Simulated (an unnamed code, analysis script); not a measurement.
**1 ML Mn on Pd(111), fcc site, 3 substrate layers: the sense of rotation of spirals**

Aim: find whether 1 ML Mn on Pd(111), fcc site, 3 substrate layers prefers one sense of rotation, and by how much.

Calculated with the unnamed code; PBEsol, PAW set soft_1 (files made for PBE).

## (1) Set-up

The cell holds 4 atoms: 3 Pd and 1 Mn. Cell: a = 2.753 Å, b = 2.753 Å, c = 20.611 Å, α = 90.0°, β = 90.0°, γ = 120.0°. Pseudomorphic film on a typed substrate lattice, hard-sphere layer spacings, 14 Å of vacuum. Regions: substrate, 3 atoms (3 Pd); film, 1 atom (1 Mn). Vacuum lies along c.

## (2) Starting state

The work starts on two spin channels, which tell the size of the moments. The atoms are relaxed in it, since their places were only estimated or cut from the bulk.

The input, input.yaml:

```yaml
crystal:
  lattice:
    - [2.752767, 0.0, 0.0]
    - [-1.376383, 2.383966, 0.0]
    - [0.0, 0.0, 20.611245]
  atoms:
    - { symbol: Pd, position: [0.0, 0.0, 0.33962] }
    - { symbol: Pd, position: [0.666667, 0.333333, 0.448669] }
    - { symbol: Pd, position: [0.333333, 0.666667, 0.557717] }
    - { symbol: Mn, position: [0.0, 0.0, 0.66038], spin: 3.5 }
magnetization:
  spin_polarized: true
kpoints:
  mp_grid: { grid: [14, 14, 1] }
hamiltonian:
  xc: pbesol
  pseudopotentials: { kind: paw, paw: { folder: soft_1 }, xc_functional: pbe }
scf:
  occupations: { method: fermi_dirac, width: 0.1 }
  max_iter: 120
  convergence: { dr2_threshold: 1.0e-08 }
relax:
  max_steps: 25
  f_tol: 0.02
```

Launch:

```
$ dft run input.yaml --threads 16 --pin off --max-ram 102400MiB --backend cuda --events-out ev --progress --plain --runs-dir out
```

Numbers of over 12 decimals in the logs are rounded to 6 here.

What it wrote:

```text
Warning: the atoms were moved onto the symmetric positions of the space group found under crystal.symmetry.tolerance 1.0e-5 (fractional; no operation is sought that the atoms, as they stand in a round, miss by more than twice it, and no atom is moved by as much as it), and the run uses the moved positions. Before a round's move an operation carried an atom to 2.75e-6 Å from where it should land, the largest such dist [...]
Engine: dft, aarch64-unknown-linux-gnu
Pseudopotentials: kind: paw
Pseudopotential: Pd, paw, valence charge 18, recommended cutoff 420 eV (normal), soft_1/Pd.paw
Pseudopotential: Mn, paw, valence charge 15, recommended cutoff 420 eV (normal), soft_1/Mn.paw
Functional definition: PBEsol
  exchange = pbesol_x
  correlation = pbesol_c
[...]
Crystal: 4 atoms, lattice volume = 135.261 Å³
Basis set: ecut = 420 eV, 2643 PW (Γ), exchange–correlation on 40×40×288 points (8 copies of the dense FFT grid, shifted against one another)
Bands: 44, of which v1, the nominal top of the filled ones, is band 35 counted from 1 (34 counted from 0)
Symmetry: 6 space group operations
Space group: P3m1 (ITA 156), of the structure as read, at distance tolerance 5.1e-5 Å
Magnetic group: BNS 156.49 (UNI 1279), of the structure as read, at distance tolerance 5.1e-5 Å
k-points: 24 of 196 (time reversal used)
Non-local potential: Pd, projectors of the file, l = 0: 2, l = 1: 2, l = 2: 2, l = 3: 1
Non-local potential: Mn, projectors of the file, l = 0: 3, l = 1: 2, l = 2: 3, l = 3: 1
[...]
SCF 1 converged in 18 iterations: F = -24587.118482 eV  dr2 = 1.99e-9
[...]
relax step   1: F+E_penalty+E_count = -24587.11848159 eV  Δ(F+E_penalty+E_count) = +0.000e0 eV  max|allowed force component| = 2.695e-1 eV/Å  Δτ_max = 0.0000 Å  (18 SCF iters, accepted)
[...]
relax step   2: F+E_penalty+E_count = -24587.12189040 eV  Δ(F+E_penalty+E_count) = -3.409e-3 eV  max|allowed force component| = 8.319e-2 eV/Å  Δτ_max = 0.0241 Å  (10 SCF iters, accepted)
[...]
relax step   3: F+E_penalty+E_count = -24587.12238746 eV  Δ(F+E_penalty+E_count) = -4.971e-4 eV  max|allowed force component| = 7.796e-3 eV/Å  Δτ_max = 0.0102 Å  (13 SCF iters, accepted)
SCF converged after 13 iterations
Magnetization: 4.1685 μB (36.5842 up, 32.4158 down)
Absolute magnetization: 4.3812 μB (∫|ρ↑−ρ↓|, with the PAW one-centre terms)
Spin contamination: 0.3731 ħ² per cell (⟨S²⟩ above its minimum at these occupations)
Per-site moments (μB) at R_I (Å): [(-0.038538, 1.133014), (-0.040718, 1.133014), (0.217999, 1.083252), (3.709129, 1.083252)]
Free energy (F): -24587.122387 eV
Harris-Foulkes:  -24587.122387 eV  (|F-HF|=1.84e-9)
Internal energy: -24586.928951 eV  (E = F + TS)
E sigma→0 (E₀):  -24587.025669 eV
Entropy (-TS):   -0.193436 eV (-48.359 meV/atom)
Fermi energy:    5.307089 eV
--- Per-component energies (eV) ---
  E_band       = -1567.253124
  E_kinetic    = 1659.137067
  E_local      = -85555.272025  (includes V_loc(G=0)·N_el)
  E_nonlocal   = 1583.326557
  E_hartree    = 41518.677433
  E_xc         = -518.373319
  E_vxc        = -659.285457  (∫ρ·V_xc dr)
  E_paw        = -12536.010764  (= ΣΔE_a)
  E_vpaw       = -1632.512407  (= ΣTr[D̂ρ^β])
  E_aug_tail   = 0.000775  (compensation charges beyond the density's cutoff)
  E_ewald      = 29260.508100
  E_core_change = 1.077226  (= ΣΔE_core)
  E_smearing   = -0.193436  (= −TS)
  E_closure    = -0.000000  (closes the sum)
  Σ components = -24587.122387   (vs F -24587.122387, Δ=0.00e0)
--- Forces (eV/Å), atoms counted from 1 ---
  atom   1  Pd    -0.00000000     0.00000000    -0.00094545
  atom   2  Pd    -0.00000000     0.00000000    -0.00484646
  atom   3  Pd     0.00000000    -0.00000000    -0.00200880
  atom   4  Mn     0.00000000    -0.00000000     0.00779464
  max |Σ_I F_I| component: 6.08e-6 eV/Å
--- Relaxed structure (3 steps of the walk, 3 accepted, 0 SCFs on fresh bases) ---
  F+E_penalty+E_count = -24587.12238746 eV   max|allowed force component| = 7.796e-3 eV/Å
  atoms:
    - { symbol: Pd, position: [0, 0, 0.339467] }
    - { symbol: Pd, position: [0.666667, 0.333333, 0.448155] }
    - { symbol: Pd, position: [0.333333, 0.666667, 0.558669] }
    - { symbol: Mn, position: [1.3662880422278379e-19, 0, 0.660095] }
```

Run time: 3.3 s. Hardware: 1 × NVIDIA GB200 with 16 threads of Arm Neoverse V2, shared host; peak memory 1.2 GiB; 9 s of CPU time.

The steps of the relaxation:

```tsv
step	energy less that of the first step (eV)	largest force component (eV/Å)
1	0.0000	0.2695
2	-0.0034	0.0832
3	-0.0039	0.0078
```

The run keeps the 6 symmetry operations that it works with, so distortions that break them were not tested.

The atoms that moved most (Å):

```tsv
atom	dx	dy	dz	length
Pd3	0.000	0.000	0.020	0.020
Pd2	0.000	0.000	-0.011	0.011
Mn4	0.000	0.000	-0.006	0.006
```

The relaxed structure:

```xyz
4
Lattice="2.7528 0.0000 0.0000 -1.3764 2.3840 0.0000 0.0000 0.0000 20.6112" Properties=species:S:1:pos:R:3
Pd    0.0000    0.0000    6.9968
Pd    1.3764    0.7947    9.2370
Pd    0.0000    1.5893   11.5149
Mn    0.0000    0.0000   13.6054
```

Spin moment in the atom's sphere by atom:

```tsv
atom	spin moment in the atom's sphere (μB)
Pd1	-0.04
Pd2	-0.04
Pd3	0.22
Mn4	3.71
```

Tables count atoms from 1; parts of the log count from 0.

The run ends ferromagnetic, with a net moment of 4.17 μB a cell. With one Mn atom carrying the moment, parallel order of its images is forced by the cell, not found.

## (3) The same state on a denser mesh

Levels at the Fermi energy are partly filled, so moments and energy differences can hang on the k-mesh, and the state is solved again on a denser one.

The input, input.yaml:

```yaml
crystal:
  lattice:
    - [2.752767, 0.0, 0.0]
    - [-1.376383, 2.383966, 0.0]
    - [0.0, 0.0, 20.611245]
  atoms:
    - { symbol: Pd, position: [0.0, 0.0, 0.3394670616] }
    - { symbol: Pd, position: [0.6666666667, 0.3333333333, 0.4481549309] }
    - { symbol: Pd, position: [0.3333333333, 0.6666666667, 0.5586686882] }
    - { symbol: Mn, position: [0.0, 0.0, 0.6600953194], spin: 3.71 }
magnetization:
  spin_polarized: true
kpoints:
  mp_grid: { grid: [22, 22, 1] }
hamiltonian:
  xc: pbesol
  pseudopotentials: { kind: paw, paw: { folder: soft_1 }, xc_functional: pbe }
scf:
  occupations: { method: fermi_dirac, width: 0.1 }
  max_iter: 120
  convergence: { dr2_threshold: 1.0e-08 }
  lower_state_search: "off"
basis:
  ecutwfc: 420.0
checkpoint:
  read: start
  write: ck
  compress: false
  write_wavefunctions: false
  write_every: 100000
```

What it wrote:

```text
[...]
Absolute magnetization: 4.3977 μB (∫|ρ↑−ρ↓|, with the PAW one-centre terms)
[...]
Per-site moments (μB) at R_I (Å): [(-0.037478, 1.133014), (-0.037488, 1.133014), (0.228443, 1.083252), (3.717460, 1.083252)]
Free energy (F): -24587.128203 eV
[...]
Internal energy: -24586.940330 eV  (E = F + TS)
E sigma→0 (E₀):  -24587.034266 eV
Entropy (-TS):   -0.187872 eV (-46.968 meV/atom)
Fermi energy:    5.303755 eV
[...]
[key lines of the parts left out:]
SCF converged after 11 iterations
Magnetization: 4.1952 μB (36.5976 up, 32.4024 down)
```

It took 1.8 s on 1 × NVIDIA GB200 with 16 threads; peak memory 1.1 GiB; 3.5 s of CPU time.

Spin moment in the atom's sphere by atom:

```tsv
atom	spin moment in the atom's sphere (μB)
Pd1	-0.04
Pd2	-0.04
Pd3	0.23
Mn4	3.72
```

The run ends ferromagnetic, with a net moment of 4.20 μB a cell, against 4.17 μB on the first mesh.

The cell is repeated 3 times along its first vector, and the moments turn once over the supercell, with q along the first reciprocal vector. The normal is z, pointing from the substrate to the film where there is one.

## (4) Cycloid, from the normal towards q

Spin–orbit coupling breaks the generalised Bloch theorem, so the spiral needs a supercell. Locks hold the directions.

The input, input.yaml:

```yaml
crystal:
  lattice:
    - [8.258301, 0.0, 0.0]
    - [-1.376383, 2.383966, 0.0]
    - [0.0, 0.0, 20.611245]
  atoms:
    - { symbol: Pd, position: [0.0, 0.0, 0.3394670616] }
    - { symbol: Pd, position: [0.3333333333, 0.0, 0.3394670616] }
    - { symbol: Pd, position: [0.6666666667, 0.0, 0.3394670616] }
    - { symbol: Pd, position: [0.2222222222, 0.3333333333, 0.4481549309] }
    - { symbol: Pd, position: [0.5555555556, 0.3333333333, 0.4481549309] }
    - { symbol: Pd, position: [0.8888888889, 0.3333333333, 0.4481549309] }
    - { symbol: Pd, position: [0.1111111111, 0.6666666667, 0.5586686882] }
    - { symbol: Pd, position: [0.4444444444, 0.6666666667, 0.5586686882] }
    - { symbol: Pd, position: [0.7777777778, 0.6666666667, 0.5586686882] }
    - { symbol: Mn, position: [0.0, 0.0, 0.6600953194], spin: 3.72, spin_axis: [0.0, 0.0, 1.0] }
    - { symbol: Mn, position: [0.3333333333, 0.0, 0.6600953194], spin: 3.72, spin_axis: [0.75, 0.433013, -0.5] }
    - { symbol: Mn, position: [0.6666666667, 0.0, 0.6600953194], spin: 3.72, spin_axis: [-0.75, -0.433013, -0.5] }
kpoints:
  mp_grid: { grid: [8, 22, 1] }
hamiltonian:
  xc: pbesol
  noncollinear_xc: locally_collinear
  pseudopotentials: { kind: paw_fr, paw: { folder: soft_1 }, xc_functional: pbe }
scf:
  occupations: { method: fermi_dirac, width: 0.1 }
  max_iter: 120
  convergence: { dr2_threshold: 1.0e-08 }
  lower_state_search: "off"
basis:
  ecutwfc: 420.0
magnetization:
  noncollinear: true
  spin_orbit: true
  spin_locking: { lock_directions: true }
output:
  hubbard: { sites: [{ species: Mn, l: d }, { species: Pd, l: d }] }
```

What it wrote:

```text
[...]
Crystal: 12 atoms, lattice volume = 405.784 Å³
Basis set: ecut = 420 eV, 7963 PW (Γ)
Bands: 250, of which v1, the nominal top of the filled ones, is band 207 counted from 1 (206 counted from 0)
Symmetry: 1 space group operations
k-points: 176
Projection manifold: j_resolved (fully-relativistic pseudo-atomic orbitals)
[...]
Starting moments: Σ|m| = 11.16 μB on 3 of 12 sites
[...]
SCF iter   1: F=-71110.403966 eV  HF=-73831.590684 eV  |F-HF|=2.72e3  |Δ(HF+E_count)|=         —  Δρ=3.42e-1  dr2=2.78e3  dr2_m=3.56e1  ethr=3.10e-3  |M|=2.52e-4 ∫|m|=1.83e0 μB  |m|>n=3.1e-2 m-floor=0.0e0 τ_xc=1.2e-18  β_m=0.30  ⟨swp⟩=11.6  Hψ=274368  notcnv=0  defer=1079
[...]
SCF iter   6: F=-73497.872629 eV  HF=-73785.058426 eV  |F-HF|=2.87e2  |Δ(HF+E_count)|=    2.97e1  Δρ=1.14e-1  dr2=2.94e2  dr2_m=2.75e-1  ethr=3.10e-3  |M|=1.23e-3 ∫|m|=8.25e0 μB  |m|>n=2.6e-3 m-floor=0.0e0 τ_xc=5.1e-17  β_m=0.13  ⟨swp⟩=14.5  Hψ=249007  notcnv=0  defer=2045
[...]
SCF iter  45: F=-73780.739564 eV  HF=-73780.739564 eV  |F-HF|=8.66e-9  |Δ(HF+E_count)|=   6.88e-9  Δρ=1.35e-6  dr2=1.44e-8  dr2_m=3.18e-9  ethr=4.82e-11  |M|=8.60e-5 ∫|m|=1.24e1 μB  |m|>n=7.6e-2 m-floor=0.0e0 τ_xc=1.5e-16  β_m=0.14  ⟨swp⟩=2.0  Hψ=52398  notcnv=0  defer=2141
[...]
SCF 1 converged in 47 iterations: F = -73780.739564 eV  dr2 = 7.20e-9
[...]
SCF converged after 47 iterations
[...]
--- Occupation matrices: 12 shells (Löwdin-built; ε = 2.00e-2, provisional) ---
  Pd0 d_4D: site group C3v (3m); on the run's cell Cs (m)
  Pd0 d_4D spinor Tr n = 9.3699  λ = 0.896 0.898 0.915 0.915 0.931 0.933 0.965 0.968 0.973 0.974  [6× xy 0.32 E1/2(0.67)/E1/2(1.00) | 4× xz 0.45 E1/2(0.50)/E1/2(1.00)]
  Pd1 d_4D: site group C3v (3m); on the run's cell Cs (m)
[...]
Pd2 d_4D: site group C3v (3m); on the run's cell Cs (m)
[...]
Pd3 d_4D: site group C3v (3m); on the run's cell Cs (m)
  Pd3 d_4D spinor Tr n = 9.3782  λ = 0.906 0.911 0.919 0.923 0.929 0.932 0.959 0.961 0.967 0.970  [6× z2 0.31 (T2g 0.90) E1/2(0.67)/E1/2(1.00) | 4× xz 0.39 (Eg 0.85) E3/2(0.50)/E1/2(1.00)]
  Pd4 d_4D: site group C3v (3m); on the run's cell Cs (m)
[...]
Pd5 d_4D: site group C3v (3m); on the run's cell Cs (m)
[...]
Pd6 d_4D: site group C3v (3m); on the run's cell Cs (m)
  Pd6 d_4D spinor Tr n = 9.3582  λ = 0.884 0.916 0.924 0.927 0.936 0.941 0.945 0.953 0.965 0.968  [z2 0.95 (T2g 0.99) E1/2(0.99)/E1/2(1.00) | 9× x2-y2 0.22 (T2g 0.56) E1/2(0.56)/E1/2(1.00)]
  Pd7 d_4D: site group C3v (3m); on the run's cell Cs (m)
[...]
Pd8 d_4D: site group C3v (3m); on the run's cell Cs (m)
[...]
Mn9 d_3D: site group C3v (3m); on the run's cell Cs (m)
  Mn9 d_3D spinor Tr n = 5.6553  λ = 0.135 0.142 0.153 0.225 0.244 0.918 0.942 0.954 0.967 0.975  [3× z2 0.33 E1/2(0.67)/E1/2(1.00) | 2× x2-y2 0.44 E1/2(0.50)/E1/2(1.00) | xy 0.68 E1/2(0.58)/E1/2(1.00) | 4× yz 0.25 E1/2(0.61)/E1/2(1.00)]
  Mn10 d_3D: site group C3v (3m); on the run's cell Cs (m)
[...]
Mn11 d_3D: site group C3v (3m); on the run's cell Cs (m)
[...]
Tr n, λ and their labels are of the run-group-symmetrised matrices; stabiliser: 2 of 12 elements of G0×{1,Θ} (closed), max defect 4.6e-4 at τ = 4.2e-3
```

The job ended after 92 s (1 × NVIDIA GB200 with 16 threads; peak memory 13 GiB).

The largest moment is 3.62 μB, and the net moment 0 μB.

Spin moment in the atom's sphere by atom:

```tsv
atom	x (μB)	y (μB)	z (μB)	size
Pd1	0.01	0.00	0.01	0.01
Pd2	0.01	0.00	-0.01	0.01
Pd3	-0.01	-0.01	0.00	0.01
Pd4	0.04	0.02	-0.03	0.06
Pd5	-0.04	-0.02	-0.03	0.05
Pd6	0.00	0.00	0.06	0.06
Pd7	0.04	0.02	0.08	0.09
Pd8	0.04	0.02	-0.08	0.09
Pd9	-0.08	-0.05	0.00	0.09
Mn10	0.00	0.00	3.62	3.62
Mn11	2.71	1.57	-1.81	3.62
Mn12	-2.71	-1.57	-1.81	3.62
```

## (5) Cycloid, from the normal against q

The same cycloid turning the other way: exchange and anisotropy cost the same, and only the Dzyaloshinskii–Moriya term changes sign.

input.yaml, as its differences from that of step 4:

```diff
@@ -16,4 +16,4 @@
     - { symbol: Mn, position: [0.0, 0.0, 0.6600953194], spin: 3.72, spin_axis: [0.0, 0.0, 1.0] }
-    - { symbol: Mn, position: [0.3333333333, 0.0, 0.6600953194], spin: 3.72, spin_axis: [0.75, 0.433013, -0.5] }
-    - { symbol: Mn, position: [0.6666666667, 0.0, 0.6600953194], spin: 3.72, spin_axis: [-0.75, -0.433013, -0.5] }
+    - { symbol: Mn, position: [0.3333333333, 0.0, 0.6600953194], spin: 3.72, spin_axis: [-0.75, -0.433013, -0.5] }
+    - { symbol: Mn, position: [0.6666666667, 0.0, 0.6600953194], spin: 3.72, spin_axis: [0.75, 0.433013, -0.5] }
 kpoints:
```

What it wrote:

```text
[...]
Crystal: 12 atoms, lattice volume = 405.784 Å³
Basis set: ecut = 420 eV, 7963 PW (Γ)
Bands: 250, of which v1, the nominal top of the filled ones, is band 207 counted from 1 (206 counted from 0)
[... 1 set-up line left out ...]
k-points: 176
Projection manifold: j_resolved (fully-relativistic pseudo-atomic orbitals)
[...]
Starting moments: Σ|m| = 11.16 μB on 3 of 12 sites
[...]
Pd7 d_4D: site group C3v (3m); on the run's cell Cs (m)
[...]
Pd8 d_4D: site group C3v (3m); on the run's cell Cs (m)
[...]
Mn9 d_3D: site group C3v (3m); on the run's cell Cs (m)
  Mn9 d_3D spinor Tr n = 5.6553  λ = 0.136 0.141 0.152 0.224 0.245 0.917 0.942 0.954 0.967 0.976  [3× z2 0.33 E1/2(0.67)/E1/2(1.00) | xy 0.48 E1/2(0.75)/E1/2(1.00) | x2-y2 0.66 E3/2(0.75)/E1/2(1.00) | xy 0.69 E1/2(0.59)/E1/2(1.00) | 4× yz 0.25 E1/2(0.60)/E1/2(1.00)]
  Mn10 d_3D: site group C3v (3m); on the run's cell Cs (m)
[...]
Mn11 d_3D: site group C3v (3m); on the run's cell Cs (m)
[...]
[key lines of the parts left out:]
SCF converged after 43 iterations
```

It took 87 s on 1 × NVIDIA GB200 with 16 threads; peak memory 13 GiB; 19 min of CPU time.

The largest moment is 3.62 μB, and the net moment 0 μB.

Spin moment in the atom's sphere by atom:

```tsv
atom	x (μB)	y (μB)	z (μB)	size
Pd1	-0.01	0.00	0.01	0.01
Pd2	0.00	0.00	-0.01	0.01
Pd3	0.01	0.01	0.00	0.01
Pd4	-0.04	-0.02	-0.03	0.05
Pd5	0.04	0.02	-0.02	0.05
Pd6	0.00	0.00	0.05	0.05
Pd7	-0.04	-0.02	0.08	0.09
Pd8	-0.04	-0.02	-0.08	0.09
Pd9	0.08	0.05	0.00	0.09
Mn10	0.00	0.00	3.62	3.62
Mn11	-2.71	-1.57	-1.81	3.62
Mn12	2.71	1.57	-1.81	3.62
```

## (6) Parallel, along the normal

input.yaml, as its differences from that of step 5:

```diff
@@ -16,4 +16,4 @@
     - { symbol: Mn, position: [0.0, 0.0, 0.6600953194], spin: 3.72, spin_axis: [0.0, 0.0, 1.0] }
-    - { symbol: Mn, position: [0.3333333333, 0.0, 0.6600953194], spin: 3.72, spin_axis: [-0.75, -0.433013, -0.5] }
-    - { symbol: Mn, position: [0.6666666667, 0.0, 0.6600953194], spin: 3.72, spin_axis: [0.75, 0.433013, -0.5] }
+    - { symbol: Mn, position: [0.3333333333, 0.0, 0.6600953194], spin: 3.72, spin_axis: [0.0, 0.0, 1.0] }
+    - { symbol: Mn, position: [0.6666666667, 0.0, 0.6600953194], spin: 3.72, spin_axis: [0.0, 0.0, 1.0] }
 kpoints:
```

What it wrote:

```text
Warning: crystal.symmetry: narrowed to the stabiliser of the k-point mesh — unitary ops 3 → 3, anti-unitary 3 → 0; excluded 3 operations that carry a point of the 8×22×1 mesh (shift [0, 0, 0]) off the mesh (the run samples exactly the mesh kpoints.mp_grid names, as under crystal.symmetry.detect: false, and its converged state has the mesh's symmetry, not the crystal's; ε∞, the Born charges and the force constants of  [...]
[...]
Crystal: 12 atoms, lattice volume = 405.784 Å³
[...]
Pd5 d_4D: site group C3v (3m); on the run's cell Cs (m)
[...]
Pd6 d_4D: site group C3v (3m); on the run's cell Cs (m)
[...]
Pd7 d_4D: site group C3v (3m); on the run's cell Cs (m)
[...]
Pd8 d_4D: site group C3v (3m); on the run's cell Cs (m)
[...]
Mn9 d_3D: site group C3v (3m); on the run's cell Cs (m)
[...]
Mn10 d_3D: site group C3v (3m); on the run's cell Cs (m)
[...]
Mn11 d_3D: site group C3v (3m); on the run's cell Cs (m)
[...]
[key lines of the parts left out:]
SCF converged after 42 iterations
```

The job ended after 87 s (1 × NVIDIA GB200 with 16 threads; peak memory 13 GiB; 19 min of CPU time).

The largest moment is 3.71 μB, and the net moment 12.6 μB.

## (7) The senses compared

Energies of the textures:

```tsv
texture	energy (meV a small cell)
cycloid, from the normal towards q	-2.459
cycloid, from the normal against q	0
parallel, along the normal	206.4
```

## (8) What came out

```yaml
cycloids_towards_q_less_against_q: -2.46 meV a small cell
wavelength: 7.15 Å
turn_a_cell: 120°
```

The cycloid that turns from the normal towards q is lower by 2.46 meV a small cell. The parallel state lies 209 meV over the lower cycloid. A short period weighs near neighbours most and does not give the long-wavelength DM constant. The 3 supercell runs took 4.4 min of wall time, added up. Energies are free energies at a smearing of 0.1 eV, and with partly filled levels differences shift, at times strongly, as the smearing goes to zero.

[Logs and program files are shortened in this print: banners, set-up blocks, solver, clock and traceback lines can be left out without a mark of their own.]

[Logs are printed without paths, hosts, clocks, repeated set-up lines and the standing remarks that a program may print on its own settings, such as how far it seeks lower states.]

[Hosts, paths, dates, database ids (printed as entryN), source tags and the programs' standing remarks are cut or masked in the printed files.]
